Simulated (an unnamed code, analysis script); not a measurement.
**Mo: E(M) from dE/dM**

For Mo, rebuild E(M) from the holding fields alone, and find where a free run should settle.

Calculated with the unnamed code; PBE, PAW set soft_1.

## 1. Starting point

The structure is cubic, space group Im-3m (No. 229). Conventional cell: a = 3.147 Å, b = 3.147 Å, c = 3.147 Å, α = 90.00°, β = 90.00°, γ = 90.00°. Nearest to Mo lie 8 Mo at 2.73 Å.

## 2. One of the runs

input.yaml

```yaml
crystal:
  lattice:
    - [-1.573415, 1.573415, 1.573415]
    - [1.573415, -1.573415, 1.573415]
    - [1.573415, 1.573415, -1.573415]
  atoms:
    - { symbol: Mo, position: [0.0, 0.0, 0.0], spin: 0.1 }
magnetization:
  spin_polarized: true
  initial_magnetization: 0.1
  spin_locking: { lock_magnetization: hard }
kpoints:
  mp_grid: { grid: [17, 17, 17] }
hamiltonian:
  xc: pbe
  pseudopotentials: { kind: paw, paw: { folder: soft_1 } }
scf:
  occupations: { method: fermi_dirac, width: 0.05 }
  max_iter: 120
  convergence: { dr2_threshold: 1.0e-08 }
  lower_state_search: "off"
basis:
  ecutwfc: 420.0
```

The run is started by

```sh
$ dft run input.yaml --threads 1 --pin off --max-ram 2560MiB --backend cpu --events-out ev --progress --plain --runs-dir out
```

Numbers of over 12 decimals in the logs are rounded to 6 here.

Output:

```text
Engine: dft, aarch64-unknown-linux-gnu
Pseudopotentials: kind: paw
Pseudopotential: Mo, paw, valence charge 14, recommended cutoff 420 eV (normal), soft_1/Mo.paw
Functional definition: PBE
  parameter kappa = 0.804
  parameter beta = 0.066725
  exchange = pbe_x(kappa = kappa, mu = beta*pi^2/3)
  correlation = pbe_c(beta = beta)
Crystal: 1 atoms, lattice volume = 15.581 Å³
[...]
E_nonlocal   = 148.028178
  E_hartree    = 261.383948
  E_xc         = -176.459511
  E_vxc        = -220.020161  (∫ρ·V_xc dr)
  E_paw        = -3211.799227  (= ΣΔE_a)
  E_vpaw       = -159.747585  (= ΣTr[D̂ρ^β])
  E_aug_tail   = 0.000047  (compensation charges beyond the density's cutoff)
  E_ewald      = -1631.978787
  E_smearing   = -0.005921  (= −TS)
  E_closure    = 0.000000  (closes the sum)
  Σ components = -4956.049767   (vs F -4956.049767, Δ=0.00e0)
[key lines of the parts left out:]
SCF converged after 8 iterations
Magnetization: 0.1000 μB (7.0500 up, 6.9500 down)
Free energy (F): -4956.049767 eV
Fermi energy:    21.178152 (↑ 21.334332, ↓ 21.021973) eV
```

Elapsed: 4.1 s, on 1 thread of Arm Neoverse V1, shared host; peak memory 0.26 GiB.

## 3. The table

The runs differ in the fixed total moment M alone. Energies count from a run without spin. The field is B = (E_F↑ − E_F↓)/2μB.

| M (μB a cell) | E (meV a cell) | B (T) |
| --- | --- | --- |
| 0.1 | 8.56 | 2698 |
| 0.2 | 29.19 | 4414 |
| 0.3 | 60.53 | 6583 |
| 0.4 | 105.55 | 8698 |
| 0.5 | 160.44 | 10309 |
| 0.6 | 224.91 | 11953 |
| 0.7 | ? | 13496 |
| 0.8 | 380.62 | 14813 |
| 0.9 | 470.10 | 16076 |

Wanted: E at M = 0.7 μB.

## 4. The relation

Moving δN electrons from the down to the up channel costs (E_F↑ − E_F↓) δN and raises M by 2 μB δN, so dE/dM = (E_F↑ − E_F↓)/2μB = B, and one tesla is 0.05788 meV per μB. Between neighbours the trapezoid rule gives ΔE ≈ ½ (B₁ + B₂) ΔM × 0.05788:

| from M | to M | ΔE by the rule (meV) | ΔE of the runs (meV) |
| --- | --- | --- | --- |
| 0.1 | 0.2 | 20.58 | 20.62 |
| 0.2 | 0.3 | 31.83 | 31.34 |
| 0.3 | 0.4 | 44.22 | 45.03 |
| 0.4 | 0.5 | 55.01 | 54.89 |
| 0.5 | 0.6 | 64.43 | 64.47 |
| 0.6 | 0.7 | 73.66 | ? |
| 0.7 | 0.8 | 81.93 | ? |
| 0.8 | 0.9 | 89.40 | 89.48 |

So E(0.7) ≈ 224.91 + ½ × (11953 + 13496) × 0.1 × 0.05788 = 298.6 meV.

## 5. Summary of results

- predicted energy: 299 meV
- computed energy: 299 meV

**Reading.** The rule predicts 298.6 meV, and the run gave 298.7 meV; the trapezoid rule takes B as linear between the points. The field is positive throughout, so E rises with M over the whole range and no moment in it is held without a field. Only parallel starts were used; spin–orbit coupling and spin fluctuations are left out. Energies are free energies at a smearing of 0.05 eV, and with partly filled levels differences shift, at times strongly, as the smearing goes to zero. In doubt: the program's search for lower states was switched off, so a lower magnetic state than those reached may exist.

[Logs and program files are shortened in this print: banners, set-up blocks, solver, clock and traceback lines can be left out without a mark of their own.]

[Logs are printed without paths, hosts, clocks, repeated set-up lines and the standing remarks that a program may print on its own settings, such as how far it seeks lower states.]

[Hosts, paths, dates, database ids (printed as entryN), source tags and the programs' standing remarks are cut or masked in the printed files.]
